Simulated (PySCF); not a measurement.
Gas-phase reaction: 2 CH3I ⇌ I2 + 2 CH3

Computed with PySCF (xtb for GFN2) and rigid-rotor harmonic-oscillator thermochemistry at 1 bar. † marks an energy on the PBE0/def2-TZVP geometry and frequencies; other levels use their own. Open shells (unrestricted): CH3 (multiplicity 2); the rest are closed-shell singlets. GFN2 has no spin-polarisation term. I: scalar-relativistic def2 core potential, no spin-orbit coupling. The harmonic model lacks anharmonicity and excited electronic states, which grow with temperature; levels with a mode under 35 cm⁻¹ are left out.

| level | ΔE electronic, kJ | ΔH°(298 K), kJ | ΔS°(298 K), J/K | ΔG°(1800 K), kJ |
|---|---|---|---|---|
| BLYP/def2-TZVP† | 323 | 298 | 142 | 25 |
| GFN2-xTB | 442 | 417 | 142 | 142 |
| HF/def2-TZVP† | 217 | 192 | 142 | -81 |
| M06-2X/def2-TZVP† | 356 | 331 | 142 | 58 |
| PBE/def2-TZVP† | 351 | 326 | 142 | 53 |
| PBE0/def2-QZVP† | 340 | 315 | 142 | 43 |
| PBE0/def2-TZVP | 343 | 318 | 142 | 45 |
| LDA/def2-TZVP† | 427 | 402 | 142 | 130 |
| ωB97X-V/def2-TZVP† | 362 | 336 | 142 | 64 |
ΔH° is lowest at HF/def2-TZVP† and highest at GFN2-xTB. No reference value is set beside these.
